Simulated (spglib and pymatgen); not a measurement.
```cif
data_H16Ba4Cl8O8
_chemical_formula_sum 'Ba4 H16 Cl8 O8'
_space_group_name_H-M_alt 'P21/c'
_space_group_IT_number 14
_space_group_name_Hall '-P 2ybc'
_cell_length_a 6.81902
_cell_length_b 11.05457
_cell_length_c 9.80828
_cell_angle_alpha 90.000
_cell_angle_beta 132.920
_cell_angle_gamma 90.000
loop_
_atom_site_label
_atom_site_type_symbol
_atom_site_symmetry_multiplicity
_atom_site_Wyckoff_symbol
_atom_site_fract_x
_atom_site_fract_y
_atom_site_fract_z
_atom_site_occupancy
Ba1 Ba 4 e 0.10550 0.21660 0.14610 1
H1 H 4 e 0.52810 0.43910 0.38160 1
H2 H 4 e 0.56640 0.12530 0.04290 1
H3 H 4 e 0.50420 0.36250 0.09950 1
H4 H 4 e 0.23960 0.06420 0.48830 1
Cl1 Cl 4 e 0.07250 0.91860 0.20810 1
Cl2 Cl 4 e 0.65780 0.10330 0.29920 1
O1 O 4 e 0.43650 0.85980 0.05860 1
O2 O 4 e 0.30650 0.35300 0.00690 1
```

Question: Do the factor-group analysis of the Γ-point phonons.

Answer: Point group 2/m, 36 atoms in the primitive cell, 108 modes. Γ = 27Ag + 27Bg + 27Au + 27Bu. Acoustic: Au + 2Bu. IR active: 26Au + 25Bu. Raman active: 27Ag + 27Bg. Silent: none. (Labels as in phonopy's character tables, standard setting.)

Coordinates from mp-690703 of the Materials Project (computed, not measured). By spglib and pymatgen, symprec 0.01 Å.
